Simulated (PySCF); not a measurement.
Gas-phase reaction: N₂H₂ ⇌ 2 NH

Method: PySCF energies (xtb for GFN2) plus ideal-gas RRHO corrections (1 bar). Table values come from the NASA 1993 polynomials. † marks an energy on the PBE0/def2-TZVP geometry and frequencies; other levels use their own. MP2 freezes the core. Open shells (unrestricted): NH (multiplicity 3); the rest are closed-shell singlets. GFN2 has no spin-polarisation term. MP2 isn't extrapolated to the basis-set limit. The table's entry may be an old estimate for N₂H₂, NH (not checked at source).

GFN2-xTB gives ΔH°(298 K) = 903.1 kJ.

Question: What does MP2/def2-TZVPP† give, and where does the table lie?

Answer: MP2/def2-TZVPP†: 526.3 kJ. Table: 502.2 kJ.
